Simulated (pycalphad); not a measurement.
## Effect of Ti content in Nb-Ti

CALPHAD calculation (pycalphad, COST 507 light-alloy database (1999)), 1 atm. The database dates from 1999; later assessments differ in places, in temperatures and in the compounds included. Amounts are mole fractions of atoms. Diffusion is slow at the low end, where real alloys seldom reach equilibrium.

```csv
alloy,liquidus (K),first solid,solidus (K),phases at 900 K
Nb-8.125Ti (wt.%),2612,bcc,2533,bcc 1.00
Nb-17.6Ti (wt.%),2487,bcc,2382,bcc 1.00
Nb-28.77Ti (wt.%),2369,bcc,2255,bcc 1.00
Nb-42.17Ti (wt.%),2249,bcc,2141,bcc 1.00
Nb-78.92Ti (wt.%),1993,bcc,1975,"hcp 0.67, bcc 0.33"
```
